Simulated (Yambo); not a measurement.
Yambo run on Ba$_{2}$NCl (space group R-3m, No. 166). The wavefunctions are LDA (pw.x of Quantum ESPRESSO, ONCV potentials, no spin-orbit coupling) ones on a 4×4×4 mesh (16 occupied bands); a = 7.8023 Å, b = 7.8023 Å, c = 7.8023 Å, α = 29.66°, β = 29.66°, γ = 29.66°.

Yambo input:

```
rim_cut
gw0
dyson
el_el_corr
HF_and_locXC
ppa
em1d
RandQpts= 1000000
RandGvec= 1 Ry
EXXRLvcs= 84 Ry
VXCRLvcs= 336 Ry
Chimod= "HARTREE"
% BndsRnXp
 1 | 31 |
%
NGsBlkXp= 3 Ry
% LongDrXp
 1.0 | 1.0 | 1.0 |
%
PPAPntXp= 27.2114 eV
% GbndRnge
 1 | 31 |
%
GTermKind= "BG"
DysSolver= "n"
ExtendOut
% QPkrange
 7 | 7 | 16 | 17 |
%
```

k points by index: 7 = F.

Resulting energies as the program prints them:

```
#    K-point    Band    Eo [eV]    E [eV]    E-Eo [eV]    Vxc [eV]    Vnlxc [eV]    Sc|Eo [eV]    Sc|E [eV]    dSc/dw|Eo [eV]    Re(Z)    Im(Z)
#
    7    16    0.000000    0.198512    0.198512    -14.96608    -18.03157    3.322698    3.264000    -8.054441    0.771602    -0.002194
    7    17    0.742578    2.086599    1.344021    -8.912051    -4.582549    -2.728721    -2.985481    -5.197817    0.839617    -0.001461
```
(The two width columns are left out.) Convergence of these settings isn't established.

Geometry relaxed with LDA.

The structure is a Materials Project entry; no match was found in the copy of COD used, and its stability was not checked.
